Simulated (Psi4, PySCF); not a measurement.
Internal rotation in SMILES c1ccc2c(-c3cc4sccc4s3)cccc2c1. Scanned: dihedral C4–C5–C6–S13; all other coordinates were relaxed at GFN2-xTB. Points at φ and −φ are mirror images. Heavy atoms are numbered in the order of the SMILES c1ccc2c(-c3cc4sccc4s3)cccc2c1, hydrogens after them in the order of the atoms that carry them; the mirror image has the same energies with the sign of each dihedral reversed. Each profile is relative to its own lowest point.

| φ / ° | A | B | C |
|---|---|---|---|
| -160 | 2.6 | 2.0 | 5.7 |
| -140 | 0.0 | 0.0 | 1.8 |
| -120 | 0.2 | 0.7 | 0.7 |
| -100 | 1.3 | 2.3 | 0.2 |
| -80 | 1.5 | 2.2 | 0.0 |
| -60 | 1.0 | 0.9 | 1.2 |
| -40 | 2.1 | 1.0 | 4.5 |
| -20 | 5.5 | 3.5 | 10.0 |
| 0 | 9.4 | 6.5 | 14.5 |
| 20 | 5.5 | 3.5 | 10.0 |
| 40 | 2.1 | 1.0 | 4.5 |
| 60 | 1.0 | 0.9 | 1.2 |
| 80 | 1.5 | 2.2 | 0.0 |
| 100 | 1.3 | 2.3 | 0.2 |
| 120 | 0.2 | 0.7 | 0.7 |
| 140 | 0.0 | 0.0 | 1.8 |
| 160 | 2.6 | 2.0 | 5.7 |
| 180 | 8.0 | 6.5 | 12.3 |

Energies in mEh.

Assign the columns to these levels of theory: PBE-D3(BJ)/def2-SVP // GFN2-xTB in Psi4; restricted Hartree-Fock/LANL2DZ, with its core potentials past Ne // GFN2-xTB in PySCF 2.14.0; restricted B3LYP/6-31G*, spherical d, density fitting // GFN2-xTB in PySCF 2.14.0.

A is RKS-B3LYP/6-31G*; B is PBE-D3(BJ)/def2-SVP; C is RHF/LANL2DZ.
